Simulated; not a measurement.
# A single-molecule junction: para-terphenylene with dimethylphosphine ends, between Pt (111) faces with adatoms

Aim: how well does this molecule conduct, and through which levels?

Method: DFT PBE, plane waves, PAW; relaxation of a junction, electrodes held but for their tips, in the first sound run; inputs show where later runs differ.

### Step 1. The starting structure

The cell holds 95 atoms: 47 Pt, 2 P, 22 C and 24 H. Cell: a = 8.422 Å, b = 8.422 Å, c = 31.098 Å, α = 90.0°, β = 90.0°, γ = 60.0°. Electrodes: Pt (111) 3x3 face with an adatom; the apex atoms were set 17.667 Å apart; the free molecule is CP(C)c1ccc(-c2ccc(-c3ccc(P(C)C)cc3)cc2)cc1. Regions: lower lead, 28 atoms (28 Pt); bridge, 48 atoms (2 P, 22 C and 24 H); upper lead, 19 atoms (19 Pt). The structure is stacked along c, and the current runs across the ab planes.

### Step 2. Relaxing the junction

The bridge and the electrodes' tips relax, while 45 atoms stay at the lead's spacing, so that the ends still repeat as a lead.

input.yaml reads:

```yaml
crystal:
  lattice:
    - [8.4216417639, 0.0, 0.0]
    - [4.210820882, 7.2933557091, 0.0]
    - [0.0, 0.0, 31.0983098416]
  atoms:
    - { symbol: Pt, position: [0.833333333, 0.833333333, 0.0] }
    - { symbol: Pt, position: [0.833333333, 0.166666667, 0.0] }
    - { symbol: Pt, position: [0.833333333, 0.5, 0.0] }
    - { symbol: Pt, position: [0.166666667, 0.833333333, 0.0] }
    - { symbol: Pt, position: [0.166666667, 0.166666667, 0.0] }
    - { symbol: Pt, position: [0.166666667, 0.5, 0.0] }
    - { symbol: Pt, position: [0.5, 0.833333333, 0.0] }
    - { symbol: Pt, position: [0.5, 0.166666667, 0.0] }
    - { symbol: Pt, position: [0.5, 0.5, 0.0] }
    - { symbol: Pt, position: [0.944444444, 0.944444444, 0.073704345] }
    - { symbol: Pt, position: [0.944444444, 0.277777778, 0.073704345] }
    - { symbol: Pt, position: [0.944444444, 0.611111111, 0.073704345] }
    - { symbol: Pt, position: [0.277777778, 0.944444444, 0.073704345] }
    - { symbol: Pt, position: [0.277777778, 0.277777778, 0.073704345] }
    - { symbol: Pt, position: [0.277777778, 0.611111111, 0.073704345] }
    - { symbol: Pt, position: [0.611111111, 0.944444444, 0.073704345] }
    - { symbol: Pt, position: [0.611111111, 0.277777778, 0.073704345] }
    - { symbol: Pt, position: [0.611111111, 0.611111111, 0.073704345] }
    - { symbol: Pt, position: [0.055555556, 0.055555556, 0.147408691] }
    - { symbol: Pt, position: [0.055555556, 0.388888889, 0.147408691] }
    - { symbol: Pt, position: [0.055555556, 0.722222222, 0.147408691] }
    - { symbol: Pt, position: [0.388888889, 0.055555556, 0.147408691] }
    - { symbol: Pt, position: [0.388888889, 0.388888889, 0.147408691] }
    - { symbol: Pt, position: [0.388888889, 0.722222222, 0.147408691] }
    - { symbol: Pt, position: [0.722222222, 0.055555556, 0.147408691] }
    - { symbol: Pt, position: [0.722222222, 0.388888889, 0.147408691] }
    - { symbol: Pt, position: [0.722222222, 0.722222222, 0.147408691] }
    - { symbol: Pt, position: [0.5, 0.5, 0.215953732] }
    - { symbol: P, position: [0.262016016, 0.525000518, 0.264355512] }
    - { symbol: C, position: [0.193179676, 0.350290313, 0.260027262] }
[... 59 atom lines left out ...]
    - { symbol: Pt, position: [0.722222222, 0.388888889, 0.926295655] }
    - { symbol: Pt, position: [0.722222222, 0.722222222, 0.926295655] }
    - { symbol: Pt, position: [0.722222222, 0.055555556, 0.926295655] }
    - { symbol: Pt, position: [0.055555556, 0.388888889, 0.926295655] }
    - { symbol: Pt, position: [0.055555556, 0.722222222, 0.926295655] }
    - { symbol: Pt, position: [0.055555556, 0.055555556, 0.926295655] }
kpoints:
  mp_grid: { grid: [2, 2, 1] }
scf:
  occupations: { method: fermi_dirac, width: 0.1 }
hamiltonian:
  xc: pbe
relax:
  constraints:
    - { sites: [0, 1, 2, 3, 4, 5, 6, 7, 8, 9, 10, 11, 12, 13, 14, 15, 16, 17, 18, 19, 20, 21, 22, 23, 24, 25, 26, 77, 78, 79, 80, 81, 82, 83, 84, 85, 86, 87, 88, 89, 90, 91, 92, 93, 94] }
  f_tol: 0.05
  max_steps: 35
```

Launch:

```bash
> dft run input.yaml --threads 16 --pin off --max-ram 61440MiB --backend cuda --events-out ev --progress --plain --runs-dir out --max-vram 78GiB
```

Numbers of over 12 decimals in the logs are rounded to 6 here.

The program printed:

```text
Warning: at least one further symmetry operation maps every atom of the structure, as the run holds it, onto an atom to within 3.29e-5 (fractional), and is not used: no operation is sought that the atoms, as the run holds them, miss by more than 2.00e-5, twice crystal.symmetry.tolerance (1.0e-5). The run uses 1 unitary operations. The run imposes no operation that its atoms and lattice do not hold. Figures that only  [...]
Engine: dft, aarch64-unknown-linux-gnu
Pseudopotentials: kind: paw
Pseudopotential: Pt, paw, valence charge 18, recommended cutoff 420 eV (normal), Pt.paw
Pseudopotential: P, paw, valence charge 5, recommended cutoff 420 eV (normal), P.paw
Pseudopotential: C, paw, valence charge 4, recommended cutoff 420 eV (normal), C.paw
Pseudopotential: H, paw, valence charge 1, recommended cutoff 420 eV (normal), H.paw
Functional definition: PBE
  parameter kappa = 0.804
  parameter beta = 0.066725
  exchange = pbe_x(kappa = kappa, mu = beta*pi^2/3)
  correlation = pbe_c(beta = beta)
device memory: the entry about to start is reckoned to put 21.8 GiB on a device that reports 172.2 GiB free (of which the cap on the GPU budget leaves the run 78.0 GiB)
GPU FFT provider: cuFFT
GPU libraries: cuBLAS 13.8.1, cuFFT 12.4.0, cuSOLVER 12.3.2
GPU matrix products: emulated (plane waves: as basis.precision tells), large ones in fixed point in workspaces of 1.00 GiB
Crystal: 95 atoms, lattice volume = 1910.121 Å³
Basis set: ecut = 420 eV, 37297 PW (Γ), exchange–correlation on 120×120×432 points (8 copies of the dense FFT grid, shifted against one another)
Bands: 581, of which v1, the nominal top of the filled ones, is band 484 counted from 1 (483 counted from 0)
Symmetry: 1 space group operations
Space group: P1 (ITA 1), of the structure as read, at distance tolerance 1.2e-4 Å
k-points: 4
Non-local potential: Pt, projectors of the file, l = 0: 3, l = 1: 2, l = 2: 2, l = 3: 1
Non-local potential: P, projectors of the file, l = 0: 2, l = 1: 2, l = 2: 2
Non-local potential: C, projectors of the file, l = 0: 2, l = 1: 2, l = 2: 1
Non-local potential: H, projectors of the file, l = 0: 2, l = 1: 1
PAW form: soft (Blöchl's): semilocal exchange-correlation on the pseudo side does not see the compensation charge
PAW one-centre angular grid: Pt, 590 points (default); XC on 64 Gauss nodes
PAW one-centre angular grid: P, 110 points (default); XC on 64 Gauss nodes
PAW one-centre angular grid: C, 110 points (default); XC on 64 Gauss nodes
PAW one-centre angular grid: H, 110 points (default); XC on 64 Gauss nodes
Initial density: superposition of atomic densities (neutral atoms: chi_scale 0, normalization atom), corrected by the library's trained network
Initial wavefunctions: pseudopotential atomic-orbital guess
GPU buffer pool allocated for 777600 grid points (all kernels)
GPU transforms: local potential and band sums: pruned to the plane-wave sphere, on 60×60×216
Functional: x = pbe(κ = 0.804, μ = 0.219515), c = pbe(β = 0.066725)
SCF iter   1: F=—  HF=-595990.132139 eV  |F-HF|=—  |Δ(HF+E_count)|=         —  Δρ=9.31e-3  dr2=1.66e1  ethr=1.77e-3  ⟨swp⟩=6.0  Hψ=9029  notcnv=0  defer=30
preconditioner: auto → LDOS  [metal: Δε(μ)=0.005 eV  Ē_g=7.735 eV  σ=0.100 eV  W_gap=0.01  n_scr=486 (ndim 8)  ℏωp=20.7 eV  f_vac=0.403  D(μ)=79.35/eV (n_scr^D=674)  β→1.0]
SCF iter   2: F=—  HF=-595989.875671 eV  |F-HF|=—  |Δ(HF+E_count)|=   2.56e-1  Δρ=4.43e-3  dr2=2.18e0  ethr=1.72e-3  ⟨swp⟩=2.0  Hψ=2735  notcnv=0  defer=174
SCF iter   3: F=—  HF=-595989.893595 eV  |F-HF|=—  |Δ(HF+E_count)|=   1.79e-2  Δρ=3.14e-3  dr2=7.80e-1  ethr=2.25e-4  ⟨swp⟩=2.0  Hψ=3506  notcnv=0  defer=188
SCF iter   4: F=—  HF=-595989.809177 eV  |F-HF|=—  |Δ(HF+E_count)|=   8.44e-2  Δρ=1.00e-3  dr2=6.45e-2  ethr=8.06e-5  ⟨swp⟩=2.0  Hψ=3647  notcnv=0  defer=186
SCF iter   5: F=—  HF=-595989.789628 eV  |F-HF|=—  |Δ(HF+E_count)|=   1.95e-2  Δρ=4.56e-4  dr2=1.03e-2  ethr=6.66e-6  ⟨swp⟩=2.2  Hψ=3551  notcnv=0  defer=183
SCF iter   6: F=—  HF=-595989.796446 eV  |F-HF|=—  |Δ(HF+E_count)|=   6.82e-3  Δρ=2.32e-4  dr2=2.81e-3  ethr=1.07e-6  ⟨swp⟩=2.0  Hψ=3320  notcnv=0  defer=183
SCF iter   7: F=—  HF=-595989.796202 eV  |F-HF|=—  |Δ(HF+E_count)|=   2.45e-4  Δρ=1.16e-4  dr2=6.44e-4  ethr=2.91e-7  ⟨swp⟩=2.0  Hψ=3109  notcnv=0  defer=182
SCF iter   8: F=—  HF=-595989.796176 eV  |F-HF|=—  |Δ(HF+E_count)|=   2.56e-5  Δρ=6.27e-5  dr2=1.51e-4  ethr=6.66e-8  ⟨swp⟩=2.0  Hψ=3140  notcnv=0  defer=182
SCF iter   9: F=-595989.796138 eV  HF=-595989.796176 eV  |F-HF|=3.77e-5  |Δ(HF+E_count)|=   3.03e-7  Δρ=2.99e-5  dr2=4.18e-5  ethr=6.46e-9  ⟨swp⟩=2.0  Hψ=7539  notcnv=0
SCF 1 converged in 9 iterations: F = -595989.796138 eV  dr2 = 4.18e-5
  greatest PAW one-centre occupation: 1.000 electrons in one spin orbital (limit 2), on the Pt atom at site 5 (counted from 0), in its partial waves of l = 0
relax step   1: F+E_penalty+E_count = -595989.79613799 eV  Δ(F+E_penalty+E_count) = +0.000e0 eV  max|allowed force component| = 1.678e0 eV/Å  Δτ_max = 0.0000 Å  (9 SCF iters, dr2 threshold 6.25e-5 eV, accepted)
device memory: the entry about to start is reckoned to put 20.5 GiB (of the 21.8 GiB reckoned in all, the device holds 1.3 GiB already) on a device that reports 170.8 GiB free (of which the cap on the GPU budget leaves the run 76.7 GiB)
GPU FFT provider: cuFFT
GPU libraries: cuBLAS 13.8.1, cuFFT 12.4.0, cuSOLVER 12.3.2
GPU matrix products: emulated (plane waves: as basis.precision tells), large ones in fixed point in workspaces of 1.00 GiB
Initial density: handed on by an earlier stage of this run
Initial wavefunctions: those handed on with the density
GPU buffer pool allocated for 777600 grid points (all kernels)
GPU transforms: local potential and band sums: pruned to the plane-wave sphere, on 60×60×216
iter 1 solved again at ethr=1.41e-4 eV; its pass at ethr=3.10e-3 eV (dr2=1.36e0 eV) is discarded
SCF iter   1: F=—  HF=-595990.356551 eV  |F-HF|=—  |Δ(HF+E_count)|=         —  Δρ=7.44e-3  dr2=1.13e0  ethr=1.41e-4  ⟨swp⟩=2.0  Hψ=7626  notcnv=0  defer=192
preconditioner: auto → LDOS  [metal: Δε(μ)=0.013 eV  Ē_g=7.736 eV  σ=0.100 eV  W_gap=0.03  n_scr=486 (ndim 8)  ℏωp=20.7 eV  f_vac=0.404  D(μ)=82.15/eV (n_scr^D=698)  β→1.0]
SCF iter   2: F=—  HF=-595990.317466 eV  |F-HF|=—  |Δ(HF+E_count)|=   3.91e-2  Δρ=2.89e-3  dr2=1.97e-1  ethr=1.16e-4  ⟨swp⟩=2.5  Hψ=4196  notcnv=0  defer=192
SCF iter   3: F=—  HF=-595990.283273 eV  |F-HF|=—  |Δ(HF+E_count)|=   3.42e-2  Δρ=1.15e-3  dr2=5.45e-2  ethr=2.04e-5  ⟨swp⟩=3.0  Hψ=4431  notcnv=0  defer=192
[...]
atom  23  Pt    -0.44450629    -0.29793720     0.04434927
  atom  24  Pt     0.03614620     0.52132287     0.10503482
  atom  25  Pt    -0.00231365    -0.14238858     0.10365461
  atom  26  Pt     0.28600178    -0.14222891     0.32503581
  atom  27  Pt     0.12273534     0.06809274     0.10479284
  atom  28  Pt    -0.01247987     0.00515577     0.00932679
  atom  29  P      0.01223279    -0.00207625    -0.01331776
  atom  30  C     -0.01434327    -0.00814948     0.00044738
  atom  31  C     -0.01294352     0.01344491    -0.00744853
  atom  32  C     -0.00773879    -0.00661265     0.01852963
  atom  33  C     -0.00228547     0.00138005     0.00360184
  atom  34  C     -0.00681799    -0.00378734    -0.00748857
  atom  35  C      0.00961377    -0.00368892     0.00636297
  atom  36  C      0.00244664     0.00752375     0.00178767
  atom  37  C      0.00760976     0.00302222     0.00116251
  atom  38  C     -0.00250225    -0.00334091    -0.00543553
  atom  39  C     -0.00478216    -0.01123749     0.00256357
  atom  40  C     -0.00258201    -0.01211738    -0.00581829
[...]
atom  84  Pt     0.20240993    -0.10115291     0.08239035
  atom  85  Pt     0.10942907     0.05053504    -0.07758792
  atom  86  Pt    -0.01322122    -0.12637625    -0.04945562
  atom  87  Pt    -0.04819147     0.02195944     0.24343929
  atom  88  Pt    -0.04720374     0.03617717     0.25339248
  atom  89  Pt    -0.04223972     0.02509869     0.12007288
  atom  90  Pt     0.05889215    -0.03538851     0.35469558
  atom  91  Pt    -0.10992801    -0.07535350    -0.04703024
  atom  92  Pt     0.01010745     0.12573050    -0.03296335
  atom  93  Pt     0.02582250     0.00889699     0.13958975
  atom  94  Pt    -0.03699630     0.02769493     0.20534435
  atom  95  Pt     0.00183196    -0.02964839     0.13856870
  max |Σ_I F_I| component: 1.41e-6 eV/Å
--- Relaxed structure (17 steps of the walk, 17 accepted, 0 SCFs on fresh bases) ---
  F+E_penalty+E_count = -595990.62560853 eV   max|allowed force component| = 1.853e-2 eV/Å
  atoms:
    - { symbol: Pt, position: [0.833333333, 0.833333333, 0.0] }
    - { symbol: Pt, position: [0.833333333, 0.166666667, 0.0] }
    - { symbol: Pt, position: [0.833333, 0.5, 0.0] }
    - { symbol: Pt, position: [0.166667, 0.833333333, 0.0] }
    - { symbol: Pt, position: [0.166667, 0.166666667, 0.0] }
    - { symbol: Pt, position: [0.166667, 0.5, 0.0] }
    - { symbol: Pt, position: [0.5, 0.833333333, 0.0] }
    - { symbol: Pt, position: [0.5, 0.166666667, 0.0] }
    - { symbol: Pt, position: [0.5, 0.5, 0.0] }
    - { symbol: Pt, position: [0.944444444, 0.944444, 0.073704345] }
    - { symbol: Pt, position: [0.944444444, 0.277777778, 0.073704345] }
    - { symbol: Pt, position: [0.944444, 0.611111, 0.073704345] }
    - { symbol: Pt, position: [0.277778, 0.944444, 0.073704345] }
    - { symbol: Pt, position: [0.277778, 0.277777778, 0.073704345] }
    - { symbol: Pt, position: [0.277778, 0.611111, 0.073704345] }
    - { symbol: Pt, position: [0.611111, 0.944444, 0.073704345] }
    - { symbol: Pt, position: [0.611111, 0.277777778, 0.073704345] }
    - { symbol: Pt, position: [0.611111, 0.611111, 0.073704345] }
    - { symbol: Pt, position: [0.055556, 0.055556, 0.147408691] }
    - { symbol: Pt, position: [0.055556, 0.388888889, 0.147408691] }
    - { symbol: Pt, position: [0.055556, 0.722222, 0.147408691] }
    - { symbol: Pt, position: [0.388888889, 0.055556, 0.147408691] }
    - { symbol: Pt, position: [0.388888889, 0.388888889, 0.147408691] }
    - { symbol: Pt, position: [0.388888889, 0.722222, 0.147408691] }
    - { symbol: Pt, position: [0.722222222, 0.055556, 0.147408691] }
    - { symbol: Pt, position: [0.722222, 0.388888889, 0.147408691] }
    - { symbol: Pt, position: [0.722222, 0.722222, 0.147408691] }
    - { symbol: Pt, position: [0.496760, 0.499343, 0.214560] }
    - { symbol: P, position: [0.276164, 0.598386, 0.263650] }
    - { symbol: C, position: [0.143406, 0.480106, 0.263530] }
    - { symbol: C, position: [0.099063, 0.839575, 0.259608] }
    - { symbol: C, position: [0.352019, 0.573478, 0.319508] }
    - { symbol: C, position: [0.320496, 0.725067, 0.344531] }
    - { symbol: C, position: [0.365288, 0.704537, 0.388011] }
    - { symbol: C, position: [0.442546, 0.532231, 0.407993] }
    - { symbol: C, position: [0.481865, 0.379307, 0.382324] }
    - { symbol: C, position: [0.438362, 0.399325, 0.338831] }
    - { symbol: C, position: [0.474799, 0.514260, 0.454765] }
    - { symbol: C, position: [0.531409, 0.623013, 0.476852] }
    - { symbol: C, position: [0.555965, 0.609097, 0.521151] }
    - { symbol: C, position: [0.525204, 0.485739, 0.545235] }
    - { symbol: C, position: [0.468596, 0.376984, 0.523147] }
    - { symbol: C, position: [0.444038, 0.390902, 0.478848] }
    - { symbol: C, position: [0.557456, 0.467768, 0.592006] }
    - { symbol: C, position: [0.634713, 0.295461, 0.611988] }
    - { symbol: C, position: [0.679503, 0.274932, 0.655468] }
    - { symbol: C, position: [0.647982, 0.426520, 0.680491] }
    - { symbol: C, position: [0.561640, 0.600673, 0.661168] }
    - { symbol: C, position: [0.518138, 0.620691, 0.617675] }
    - { symbol: P, position: [0.723837, 0.401612, 0.736350] }
    - { symbol: C, position: [0.856597, 0.519890, 0.736471] }
    - { symbol: C, position: [0.900936, 0.160422, 0.740393] }
    - { symbol: H, position: [0.074789, 0.503629, 0.232138] }
    - { symbol: H, position: [0.041082, 0.532500, 0.289453] }
    - { symbol: H, position: [0.234652, 0.332008, 0.267217] }
    - { symbol: H, position: [1.001414, 0.879239, 0.286399] }
    - { symbol: H, position: [0.160037, 0.927953, 0.258458] }
    - { symbol: H, position: [1.026352, 0.857698, 0.228954] }
    - { symbol: H, position: [0.255104, 0.861783, 0.330431] }
    - { symbol: H, position: [0.332188, 0.825549, 0.407235] }
    - { symbol: H, position: [0.548345, 0.242940, 0.396723] }
    - { symbol: H, position: [0.470339, 0.278209, 0.319741] }
    - { symbol: H, position: [0.561485, 0.715963, 0.458821] }
    - { symbol: H, position: [0.605797, 0.690679, 0.537324] }
    - { symbol: H, position: [0.438520, 0.284035, 0.541178] }
    - { symbol: H, position: [0.394207, 0.309319, 0.462676] }
    - { symbol: H, position: [0.667814, 0.174450, 0.592764] }
    - { symbol: H, position: [0.744891, 0.138216, 0.669569] }
    - { symbol: H, position: [0.529661, 0.721790, 0.680258] }
    - { symbol: H, position: [0.451659, 0.757057, 0.603276] }
    - { symbol: H, position: [0.958922, 0.467494, 0.710547] }
    - { symbol: H, position: [0.765352, 0.667988, 0.732783] }
    - { symbol: H, position: [0.925211, 0.496367, 0.767862] }
    - { symbol: H, position: [0.839961, 0.072045, 0.741543] }
    - { symbol: H, position: [-0.00141307, 0.120756, 0.713602] }
    - { symbol: H, position: [-0.026355, 0.142300, 0.771047] }
    - { symbol: Pt, position: [0.503239, 0.500656, 0.785439] }
    - { symbol: Pt, position: [0.277778, 0.277777778, 0.852591309] }
    - { symbol: Pt, position: [0.277778, 0.611111, 0.852591309] }
    - { symbol: Pt, position: [0.277778, 0.944444, 0.852591309] }
    - { symbol: Pt, position: [0.611111, 0.277777778, 0.852591309] }
    - { symbol: Pt, position: [0.611111, 0.611111, 0.852591309] }
    - { symbol: Pt, position: [0.611111, 0.944444, 0.852591309] }
    - { symbol: Pt, position: [0.944444444, 0.277777778, 0.852591309] }
    - { symbol: Pt, position: [0.944444, 0.611111, 0.852591309] }
    - { symbol: Pt, position: [0.944444444, 0.944444, 0.852591309] }
    - { symbol: Pt, position: [0.388888889, 0.388888889, 0.926296] }
    - { symbol: Pt, position: [0.388888889, 0.722222, 0.926296] }
    - { symbol: Pt, position: [0.388888889, 0.055556, 0.926296] }
    - { symbol: Pt, position: [0.722222, 0.388888889, 0.926296] }
    - { symbol: Pt, position: [0.722222, 0.722222, 0.926296] }
    - { symbol: Pt, position: [0.722222222, 0.055556, 0.926296] }
    - { symbol: Pt, position: [0.055556, 0.388888889, 0.926296] }
    - { symbol: Pt, position: [0.055556, 0.722222, 0.926296] }
    - { symbol: Pt, position: [0.055556, 0.055556, 0.926296] }
[key lines of the parts left out:]
SCF converged after 9 iterations
Free energy (F): -595990.625609 eV
Fermi energy:    7.606888 eV
```

Elapsed: 28 s, on 1 × NVIDIA GB200 with 16 threads of Arm Neoverse V2, shared host; peak memory 1.7 GiB.

The steps of the relaxation:

```csv
step,energy less that of the first step (eV),largest force component (eV/Å)
1,0.0000,1.6780
2,-0.4720,0.8482
3,-0.6675,0.2643
4,-0.7042,0.2425
5,-0.7552,0.1507
6,-0.7786,0.0609
7,-0.7873,0.0583
8,-0.7932,0.0359
9,-0.7987,0.0634
10,-0.8049,0.0892
11,-0.8116,0.1559
12,-0.8164,0.1383
13,-0.8223,0.1221
14,-0.8251,0.0519
15,-0.8276,0.0340
16,-0.8289,0.0574
17,-0.8295,0.0185
```

The atoms that moved most (Å):

```
atom      dx      dy      dz  length
 H75  -1.121  -1.060  -0.039   1.544
 H56   1.121   1.060   0.039   1.544
 H74  -1.283  -0.527   0.152   1.395
 H57   1.283   0.527  -0.151   1.395
 H76  -0.956  -0.890   0.001   1.306
 H58   0.956   0.889   0.000   1.306
 C52  -0.999  -0.790   0.024   1.274
 C31   0.999   0.790  -0.024   1.274
```

Numbers from this step:

```yaml
energy_at_zero_smearing: -595989.3251 eV
```

The largest force component on a free atom ends at 0.019 eV/Å, under the limit of 0.05. The apex atoms end 17.75 Å apart, and their nearest bridge atoms lie at 2.22 Å (Pt–P) and 2.22 Å (Pt–P).

(Part 1 of 3 ends here.)

[Logs are printed without paths, hosts, clocks, repeated set-up lines and the standing remarks that a program may print on its own settings, such as how far it seeks lower states.]

[Hosts, paths, dates, database ids (printed as entryN), source tags and the programs' standing remarks are cut or masked in the printed files.]
